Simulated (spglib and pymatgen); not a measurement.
Space group P2₁/c (No. 14); a = 5.948 Å, b = 11.543 Å, c = 6.901 Å, α = 90.00°, β = 102.69°, γ = 90.00°

| atom | site | symmetry | x | y | z |
|---|---|---|---|---|---|
| V | 4e | 1 | 0.3207 | 0.3793 | 0.0882 |
| Ag | 4e | 1 | 0.1982 | 0.7085 | 0.1905 |
| Te | 4e | 1 | 0.2405 | 0.0605 | 0.0972 |
| O | 4e | 1 | 0.1237 | 0.9079 | 0.0127 |
| O | 4e | 1 | 0.5314 | 0.2973 | 0.0320 |
| O | 4e | 1 | 0.1359 | 0.2924 | 0.1745 |
| O | 4e | 1 | 0.4385 | 0.4838 | 0.2799 |
| O | 4e | 1 | 0.1653 | 0.0476 | 0.3583 |

Task: Expand the sites to the full conventional cell.

Result: 32 atoms, in fractional coordinates:

```tsv
atom	x	y	z
V	0.3207	0.1207	0.5882
V	0.3207	0.3793	0.0882
V	0.6793	0.6207	0.9118
V	0.6793	0.8793	0.4118
Ag	0.1982	0.7085	0.1905
Ag	0.1982	0.7915	0.6905
Ag	0.8018	0.2085	0.3095
Ag	0.8018	0.2915	0.8095
Te	0.2405	0.0605	0.0972
Te	0.2405	0.4395	0.5972
Te	0.7595	0.5605	0.4028
Te	0.7595	0.9395	0.9028
O	0.1237	0.5921	0.5127
O	0.1237	0.9079	0.0127
O	0.8763	0.0921	0.9873
O	0.8763	0.4079	0.4873
O	0.4686	0.7027	0.9680
O	0.4686	0.7973	0.4680
O	0.5314	0.2027	0.5320
O	0.5314	0.2973	0.0320
O	0.1359	0.2076	0.6745
O	0.1359	0.2924	0.1745
O	0.8641	0.7076	0.8255
O	0.8641	0.7924	0.3255
O	0.4385	0.0162	0.7799
O	0.4385	0.4838	0.2799
O	0.5615	0.5162	0.7201
O	0.5615	0.9838	0.2201
O	0.1653	0.0476	0.3583
O	0.1653	0.4524	0.8583
O	0.8347	0.5476	0.1417
O	0.8347	0.9524	0.6417
```

Coordinates from mp-645743 of the Materials Project (computed, not measured). By spglib and pymatgen, symprec 0.01 Å.
